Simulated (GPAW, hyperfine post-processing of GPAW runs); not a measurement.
# Reading the 17O spectrum of VOF

Calculated values: DFT, revPBE+U, plane-wave PAW, GPAW setups, collinear spin, scalar-relativistic (GPAW), contact and point-dipole shifts scaled to 340 K with Θ = 0 K (a pure Curie law); spin-only moments, above the ordering temperature.

```
V F O
1.0
     0.00000    3.98223    4.85600
     3.38645    0.00000    4.85600
     3.38645    3.98223    0.00000
V F O
4 4 4
Direct
  0.54901 0.95099 0.54901
  0.29901 0.70099 0.29901
  0.95099 0.54901 0.95099
  0.70099 0.29901 0.70099
  0.12500 0.12500 0.62500
  0.12500 0.12500 0.12500
  0.12500 0.62500 0.12500
  0.62500 0.12500 0.12500
  0.88554 0.88554 0.61446
  0.61446 0.61446 0.88554
  0.63554 0.63554 0.36446
  0.36446 0.36446 0.63554
```

17O MAS at 7.05 T (40.7 MHz), 20 kHz, 340 K; contact and dipolar shift alone, no orbital or quadrupolar part; lines under 1.5 % of the strongest are left out. Lines of the NMR spectrum (strongest = 100):

```csv
position (ppm),intensity
-2610.2,2.5
-2118.9,11
-1627.6,100
-1136.3,13
-645.0,1.5
```

Q: Find the isotropic shifts among the lines and assign them to the O sites.

Sidebands are spaced by 491 ppm (the spinning rate over the resonance of 40.7 MHz). An isotropic line need not be the tallest: it is the area-weighted centre of its own family of sidebands, and the one that stays put when the rate is changed. Isotropic shifts: -1628 ppm for atom 9 and the 3 atoms equivalent to it (bonded to 4 V at 2.06 Å), reduced anisotropy -598 ppm.

Wall times in the study that this comes from, which may hold more runs than are used here (GPAW, VOF, 12 atoms, k-mesh 4×4×4), all on 4 MPI ranks of Arm Neoverse V1, shared host:

| run | level | cutoff | runs | wall time |
| --- | --- | --- | --- | --- |
| SCF | revPBE+U, spin-polarised | 500 eV | 5 | 3.6 to 9.9 min each |
| relaxation | revPBE+U, spin-polarised | 500 eV | 1 | 6.9 min |
| SCF | LDA+U, spin-polarised | 500 eV | 1 | 3.1 min |
| SCF | revPBE+U, spin-polarised | 650 eV | 1 | 3.9 min |

[Logs are printed without paths, hosts, clocks, repeated set-up lines and the standing remarks that a program may print on its own settings, such as how far it seeks lower states.]

[Hosts, paths, dates, database ids (printed as entryN), source tags and the programs' standing remarks are cut or masked in the printed files.]
